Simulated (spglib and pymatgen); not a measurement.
```
W2Se3S
1.0
    3.28696     0.00000     0.00000
   -1.64348     2.84659     0.00000
    0.00000     0.00000    37.44428
W Se S
4 6 2
Cartesian
  0.00000   0.00000   3.51602
  0.00000   0.00000  17.58758
  0.00000   1.89773  10.55180
  0.00000   1.89773  24.61961
  0.00000   0.00000  12.24802
  0.00000   0.00000  26.31584
  0.00000   1.89773  15.89135
  0.00000   1.89773  19.28006
  0.00000   0.00000   8.85557
  0.00000   0.00000  22.92339
  0.00000   1.89773   1.97706
  0.00000   1.89773   5.05872
```

Q: Compute the reciprocal basis b1, b2, b3 (a_i·b_j = 2π δ_ij).

A: rows in 1/Å:
```
1.9115  1.1036  0.0000
0.0000  2.2073  0.0000
0.0000  0.0000  0.1678
```

Zone volume 0.7080 Å⁻³.

Q: How many irreducible k-points remain of a Γ-centred 12×12×1 mesh, with time reversal?

A: 19 of 144.

The structure is the DFT-relaxed one (GGA, GGA+U or r2SCAN) of Materials Project entry mp-1028769. (spglib and pymatgen; tolerance 0.01 Å.)
